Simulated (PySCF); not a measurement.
PySCF input (M06-2X/6-31G* (5d)):

```python
from pyscf import gto, dft

mol = gto.M(
    atom='''
    C     1.61867500    0.01151400   -0.05790500
    C     0.15210900    0.08236000    0.04169700
    C    -0.93394300    0.66228200    0.42136100
    C    -1.12049600   -0.63363000   -0.32277600
    H     1.98897300   -0.90367400    0.41198800
    H     1.92841200   -0.02334400   -1.10592000
    H     2.09549300    0.86826300    0.41995400
    H    -1.43204400    1.47774200    0.91417100
    H    -1.40800900   -1.53412600    0.22085200
    H    -1.47089500   -0.62001200   -1.35530900
    ''',
    basis='6-31g*',
    charge=0,
    spin=0,
    verbose=4,
)

mf = dft.RKS(mol, xc='m062x')
mf.grids.level = 4
mf.conv_tol = 1e-9
mf.max_cycle = 100
mf.max_memory = 1500
mf.kernel()
if not mf.converged:
    mf = mf.newton()
    mf.kernel(mf.make_rdm1())
mf.dip_moment()
```

From the output:

```
level_shift factor = 0
DIIS = <class 'pyscf.scf.diis.CDIIS'>
diis_start_cycle = 1
diis_space = 8
diis_damp = 0
SCF conv_tol = 1e-09
SCF conv_tol_grad = None
SCF max_cycles = 100
direct_scf = True
direct_scf_tol = 1e-13
XC library pyscf.dft.libxc version 7.1.2
    S. Lehtola, C. Steigemann, M. J. T. Oliveira, and M. A. L. Marques,  SoftwareX 7, 1–5 (2018)
XC functionals = m062x
    Y. Zhao and D. G. Truhlar,  Theor. Chem. Acc. 120, 215 (2008)
    Y. Zhao and D. G. Truhlar,  Theor. Chem. Acc. 120, 215 (2008)
radial grids:
    Treutler-Ahlrichs [JCP 102, 346 (1995); DOI:10.1063/1.469408] (M4) radial grids

becke partition: Becke, JCP 88, 2547 (1988); DOI:10.1063/1.454033
pruning grids: <function nwchem_prune>
grids dens level: 4
symmetrized grids: False
atomic radii adjust function: <function treutler_atomic_radii_adjust>
small_rho_cutoff = 0
Set gradient conv threshold to 3.16228e-05
Initial guess from minao.
tot grids = 208680
init E= -156.577073774175
  HOMO = -0.269799861694579  LUMO = -0.0191014725476757  gap/eV = 6.82185
cycle= 1 E= -155.843909278249  delta_E= 0.733  |g|= 0.246  |ddm|=  2.8
  HOMO = -0.258526086203872  LUMO = 0.0996518736162062  gap/eV = 9.74652
cycle= 2 E= -155.856710004313  delta_E= -0.0128  |g|= 0.154  |ddm|= 0.456
  HOMO = -0.294098367880012  LUMO = 0.0695941578045134  gap/eV = 9.89658
cycle= 3 E= -155.862873230849  delta_E= -0.00616  |g|= 0.0304  |ddm|= 0.232
  HOMO = -0.290981057928875  LUMO = 0.0728537693829341  gap/eV = 9.90045
cycle= 4 E= -155.86307820563  delta_E= -0.000205  |g|= 0.0144  |ddm|= 0.0399
  HOMO = -0.290412290270836  LUMO = 0.0737960751602751  gap/eV = 9.91061
cycle= 5 E= -155.863127511379  delta_E= -4.93e-05  |g|= 0.00348  |ddm|= 0.0153
  HOMO = -0.290464226362133  LUMO = 0.0736612461311958  gap/eV = 9.90836
cycle= 6 E= -155.863130352147  delta_E= -2.84e-06  |g|= 0.00108  |ddm|= 0.0038
  HOMO = -0.290461390961883  LUMO = 0.0736289748155348  gap/eV = 9.90740
cycle= 7 E= -155.863130636251  delta_E= -2.84e-07  |g|= 0.000155  |ddm|= 0.00116
  HOMO = -0.290452006170726  LUMO = 0.0736532896908875  gap/eV = 9.90781
cycle= 8 E= -155.863130644027  delta_E= -7.78e-09  |g|= 5e-05  |ddm|= 0.000344
  HOMO = -0.290457111835813  LUMO = 0.0736474389191848  gap/eV = 9.90779
cycle= 9 E= -155.863130644656  delta_E= -6.29e-10  |g|= 1.48e-05  |ddm|= 6.66e-05
  HOMO = -0.290455142955485  LUMO = 0.0736499576226719  gap/eV = 9.90780
Extra cycle  E= -155.86313064468  delta_E= -2.4e-11  |g|= 1.3e-05  |ddm|= 2.76e-05
converged SCF energy = -155.86313064468
Dipole moment(X, Y, Z, Debye):  0.81895,  0.31398,  0.14944
```

The geometry given is a B3LYP-D3(BJ)/def2-TZVP minimum.
